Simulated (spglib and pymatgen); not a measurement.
Space group Amm2 (No. 38); a = 3.5758 Å, b = 4.5186 Å, c = 5.9557 Å, α = β = γ = 90.00°

| atom | site | symmetry | x | y | z |
|---|---|---|---|---|---|
| Ho | 2a | mm2 | 0.0000 | 0.0000 | 0.0082 |
| Fe | 2b | mm2 | 0.5000 | 0.5000 | 0.1082 |
| C | 4e | m.. | 0.5000 | 0.1558 | 0.2993 |

Describe the stacking of atomic layers parallel to (110) and the surface mesh of an ideal cut.

Surface mesh 5.762 Å × 5.956 Å, angle 90.0°, area 34.32 Å². The stacking repeats (up to a lateral shift) every 1.402 Å. Layers (atoms within 0.1 Å grouped), per mesh:

```tsv
layer	height (Å)	atoms	gap to next (Å)
1	0.00	C	0.44
2	0.44	Ho Fe	0.44
3	0.87	C	0.53
```

Coordinates from mp-1018052 of the Materials Project (computed, not measured). (spglib and pymatgen; tolerance 0.01 Å.)
